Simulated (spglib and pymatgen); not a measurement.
## Nd(GeIr)$_{2}$: a form to analyse

```
Nd(GeIr)2
1.0
    4.26673     0.00000     0.00000
    0.00000     4.26673     0.00000
    0.00000     0.00000    10.05426
Nd Ge Ir
2 4 4
Direct
  0.00000   0.50000   0.25566
  0.50000   0.00000   0.74434
  0.00000   0.00000   0.50000
  0.50000   0.50000   0.50000
  0.00000   0.50000   0.86902
  0.50000   0.00000   0.13098
  0.00000   0.00000   0.00000
  0.50000   0.50000   0.00000
  0.00000   0.50000   0.62675
  0.50000   0.00000   0.37325
```

Problem. Find the space group, the conventional cell and the occupied Wyckoff positions.

Solution. Tetragonal, point group 4/mmm, Pearson symbol tP10; the primitive cell holds 10 atoms. Sites, in one of the equivalent choices of origin:

Space group P4/nmm, origin choice 1 (No. 129); a = b = 4.267 Å, c = 10.054 Å, α = β = γ = 90.00°

```json
[
 {"atom": "Nd", "site": "2c", "symmetry": "4mm", "x": "0.0000", "y": "0.5000", "z": "0.2557"},
 {"atom": "Ge", "site": "2b", "symmetry": "-4m2", "x": "0.5000", "y": "0.5000", "z": "0.5000"},
 {"atom": "Ge", "site": "2c", "symmetry": "4mm", "x": "0.5000", "y": "0.0000", "z": "0.1310"},
 {"atom": "Ir", "site": "2a", "symmetry": "-4m2", "x": "0.0000", "y": "0.0000", "z": "0.0000"},
 {"atom": "Ir", "site": "2c", "symmetry": "4mm", "x": "0.5000", "y": "0.0000", "z": "0.3732"}
]
```

The structure is the DFT-relaxed one (GGA, GGA+U or r2SCAN) of Materials Project entry mp-1080558. Worked out with spglib and pymatgen to 0.01 Å.
